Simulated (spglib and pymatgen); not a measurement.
Simulated powder pattern, Co Kα, λ = 1.79026 Å (kinematic, ideal powder, no thermal factors, no anomalous dispersion; the 14 strongest lines at most, above 1 %, up to 2θ = 90°):

```tsv
2θ (°)	I/Imax (%)
20.99	8.2
28.02	100
37.51	71
40.04	22
45.63	6.6
50.41	4.0
54.40	5.2
56.02	56
57.91	14
65.54	13
71.07	16
73.14	12
80.05	11
84.83	15
```

**Question.** Pick the candidate that matches the pattern.
(A) Mn2AsO5, Pnnm (No. 58), a = 8.4619 Å, b = 8.6473 Å, c = 6.0240 Å, α = β = γ = 90.00°
(B) LaAsO4, I4₁/amd, origin choice 1 (No. 141), a = b = 7.3960 Å, c = 6.5769 Å, α = β = γ = 90.00°
(C) La3TaO7, Cmmm (No. 65), a = 7.6778 Å, b = 11.1089 Å, c = 3.9556 Å, α = β = γ = 90.00°
(D) Cu2AsO5, P2₁/c (No. 14), a = 5.7708 Å, b = 8.5544 Å, c = 9.8462 Å, α = γ = 90.00°, β = 125.37°

**Answer.** B, LaAsO4, I4₁/amd, origin choice 1 (No. 141), a = b = 7.3960 Å, c = 6.5769 Å, α = β = γ = 90.00°

Other candidates: Mn2AsO5, DFT-relaxed, Materials Project mp-1205062; La3TaO7, DFT-relaxed, Materials Project mp-1102291; Cu2AsO5, DFT-relaxed, Materials Project mp-1198036.

Structure: Materials Project mp-772261, relaxed with DFT. Worked out with spglib and pymatgen to 0.01 Å.
